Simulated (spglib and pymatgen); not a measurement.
```cif
data_Au8Er20Sb4
_chemical_formula_sum 'Er20 Sb4 Au8'
_space_group_name_H-M_alt 'I4/mcm'
_space_group_IT_number 140
_space_group_name_Hall '-I 4 2c'
_cell_length_a 8.04669
_cell_length_b 8.04669
_cell_length_c 12.93415
_cell_angle_alpha 90.000
_cell_angle_beta 90.000
_cell_angle_gamma 90.000
loop_
_atom_site_label
_atom_site_type_symbol
_atom_site_symmetry_multiplicity
_atom_site_Wyckoff_symbol
_atom_site_fract_x
_atom_site_fract_y
_atom_site_fract_z
_atom_site_occupancy
Er1 Er 4 c 0.00000 0.00000 0.00000 1
Er2 Er 16 l 0.15656 0.34344 0.14329 1
Sb1 Sb 4 a 0.00000 0.00000 0.25000 1
Au1 Au 8 h 0.36367 0.13633 0.00000 1
```

### Question
Describe the stacking of atomic layers parallel to (110) and the surface mesh of an ideal cut.

### Answer
Surface mesh 8.614 Å × 8.614 Å, angle 97.3°, area 73.59 Å². The stacking repeats (up to a lateral shift) every 5.690 Å. Layers (atoms within 0.1 Å grouped), per mesh:

| layer | height (Å) | atoms | gap to next (Å) |
|---|---|---|---|
| 1 | 0.00 | Au2 Er4 | 1.55 |
| 2 | 1.55 | Au | 0.23 |
| 3 | 1.78 | Er2 | 1.06 |
| 4 | 2.84 | Er2 Sb2 | 1.06 |
| 5 | 3.91 | Er2 | 0.23 |
| 6 | 4.14 | Au | 1.55 |

Coordinates from mp-1188308 of the Materials Project (computed, not measured). Worked out with spglib and pymatgen to 0.01 Å.
